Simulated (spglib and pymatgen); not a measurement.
# Bi6P4PbO20 in P-1

Space group P-1 (No. 2); a = 7.053 Å, b = 7.740 Å, c = 9.298 Å, α = 107.12°, β = 93.19°, γ = 111.96°

```json
[
 {"atom": "Bi", "site": "2i", "symmetry": "1", "x": "0.8064", "y": "0.3043", "z": "0.3254"},
 {"atom": "Bi", "site": "2i", "symmetry": "1", "x": "0.4390", "y": "0.7927", "z": "0.0882"},
 {"atom": "Bi", "site": "2i", "symmetry": "1", "x": "0.3315", "y": "0.1261", "z": "0.5097"},
 {"atom": "P", "site": "2i", "symmetry": "1", "x": "0.0469", "y": "0.2699", "z": "0.7560"},
 {"atom": "P", "site": "2i", "symmetry": "1", "x": "0.3496", "y": "0.4008", "z": "0.2585"},
 {"atom": "Pb", "site": "1a", "symmetry": "-1", "x": "0.0000", "y": "0.0000", "z": "0.0000"},
 {"atom": "O", "site": "2i", "symmetry": "1", "x": "0.1234", "y": "0.8258", "z": "0.1577"},
 {"atom": "O", "site": "2i", "symmetry": "1", "x": "0.1345", "y": "0.2676", "z": "0.2832"},
 {"atom": "O", "site": "2i", "symmetry": "1", "x": "0.2140", "y": "0.1825", "z": "0.7587"},
 {"atom": "O", "site": "2i", "symmetry": "1", "x": "0.6764", "y": "0.0939", "z": "0.0974"},
 {"atom": "O", "site": "2i", "symmetry": "1", "x": "0.3779", "y": "0.6210", "z": "0.3129"},
 {"atom": "O", "site": "2i", "symmetry": "1", "x": "0.3566", "y": "0.3295", "z": "0.0854"},
 {"atom": "O", "site": "2i", "symmetry": "1", "x": "0.5542", "y": "0.0279", "z": "0.3629"},
 {"atom": "O", "site": "2i", "symmetry": "1", "x": "0.5220", "y": "0.3801", "z": "0.3559"},
 {"atom": "O", "site": "2i", "symmetry": "1", "x": "0.0483", "y": "0.7902", "z": "0.4165"},
 {"atom": "O", "site": "2i", "symmetry": "1", "x": "0.1444", "y": "0.4996", "z": "0.8311"}
]
```

### Question
Do the factor-group analysis of the Γ-point phonons.

### Answer
Point group -1, 31 atoms in the primitive cell, 93 modes. Γ = 45Ag + 48Au. Acoustic: 3Au. IR active: 45Au. Raman active: 45Ag. Silent: none. (Labels as in phonopy's character tables, standard setting.)

### Question
Can this crystal be polar, piezoelectric or chiral, and how many independent tensor components has it?

### Answer
* **Point group**: -1
* **Centre of inversion**: yes
* **Chiral (Sohncke) group**: no
* **Spontaneous polarisation**: forbidden
* **Dielectric tensor**: 6 independent; non-zero ε11, ε22, ε33, ε23, ε13, ε12
* **Piezoelectric tensor**: all zero
* **Elastic tensor**: 21 independent; non-zero C11, C12, C13, C14, C15, C16, C22, C23, C24, C25, C26, C33, C34, C35, C36, C44, C45, C46, C55, C56, C66

(Cartesian frame: a along x, b in the xy plane; Voigt indices.)

Coordinates from mp-505697 of the Materials Project (computed, not measured). Worked out with spglib and pymatgen to 0.01 Å.
